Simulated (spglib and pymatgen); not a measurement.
Space group Pbam (No. 55); a = 7.0602 Å, b = 8.4623 Å, c = 5.8462 Å, α = β = γ = 90.00°

```
atom  site  symmetry       x       y       z
----  ----  --------  ------  ------  ------
Yb      4g       ..m  0.1272  0.1701  0.0000
Mn      4f       ..2  0.0000  0.5000  0.2457
Mn      4h       ..m  0.4089  0.3473  0.5000
O       8i         1  0.3889  0.2064  0.2475
O       4e       ..2  0.0000  0.0000  0.2874
O       4h       ..m  0.1534  0.4127  0.5000
O       4g       ..m  0.1650  0.4446  0.0000
```

Question: Expand the sites to the full conventional cell.

Answer: 32 atoms, in fractional coordinates:

```
atom       x       y       z
----  ------  ------  ------
Yb    0.1272  0.1701  0.0000
Yb    0.3728  0.6701  0.0000
Yb    0.6272  0.3299  0.0000
Yb    0.8728  0.8299  0.0000
Mn    0.0000  0.5000  0.2457
Mn    0.0000  0.5000  0.7543
Mn    0.5000  0.0000  0.2457
Mn    0.5000  0.0000  0.7543
Mn    0.0911  0.8473  0.5000
Mn    0.4089  0.3473  0.5000
Mn    0.5911  0.6527  0.5000
Mn    0.9089  0.1527  0.5000
O     0.1111  0.7064  0.2475
O     0.1111  0.7064  0.7525
O     0.3889  0.2064  0.2475
O     0.3889  0.2064  0.7525
O     0.6111  0.7936  0.2475
O     0.6111  0.7936  0.7525
O     0.8889  0.2936  0.2475
O     0.8889  0.2936  0.7525
O     0.0000  0.0000  0.2874
O     0.0000  0.0000  0.7126
O     0.5000  0.5000  0.2874
O     0.5000  0.5000  0.7126
O     0.1534  0.4127  0.5000
O     0.3466  0.9127  0.5000
O     0.6534  0.0873  0.5000
O     0.8466  0.5873  0.5000
O     0.1650  0.4446  0.0000
O     0.3350  0.9446  0.0000
O     0.6650  0.0554  0.0000
O     0.8350  0.5554  0.0000
```

Structure: Materials Project mp-704504, relaxed with DFT. (spglib and pymatgen; tolerance 0.01 Å.)
